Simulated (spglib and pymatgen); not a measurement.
**Er(Al2Fe)4: a form to analyse**

The cell below is in an arbitrary setting: basis, origin, orientation and order of atoms are not standard.

```xyz
13
Lattice="4.6977 -11.2853 -1.0824 -7.0424 4.0352 -3.0693 5.9842 2.3368 1.6080" Properties=species:S:1:pos:R:3 pbc="T T T"
Al    -2.0744    -1.8864    -2.2479
Al    -3.6763     1.9619    -1.8788
Al     1.7670    -7.0179    -1.6409
Al    -1.6083    -4.5491    -2.9172
Al     3.3574    -9.2955    -1.4454
Al     0.1651    -3.1696    -1.2718
Al    -0.3010    -0.5069    -0.6025
Al    -0.5690    -7.0458    -3.1567
Er    -4.4758    -0.5104    -3.2945
Fe     0.8651    -4.9847    -3.0317
Fe     4.3863    -7.0023    -1.4971
Fe    -1.4837     0.6580    -2.4905
Fe     2.0375    -1.3596    -0.9559
```

### Question
Determine the space group and list the independent atoms.

### Answer
Tetragonal, point group 4/mmm, Pearson symbol tI26; the primitive cell holds 13 atoms. Sites, in one of the equivalent choices of origin:

Space group I4/mmm (No. 139); a = 8.678 Å, b = 8.678 Å, c = 4.983 Å, α = 90.00°, β = 90.00°, γ = 90.00°

```csv
atom,site,symmetry,x,y,z
Er,2a,4/mmm,0.0000,0.0000,0.0000
Al,8i,m2m.,0.0000,0.3410,0.0000
Al,8j,m2m.,0.0000,0.2212,0.5000
Fe,8f,..2/m,0.2500,0.2500,0.2500
```

Structure: Materials Project mp-3633, relaxed with DFT. (spglib and pymatgen; tolerance 0.01 Å.)
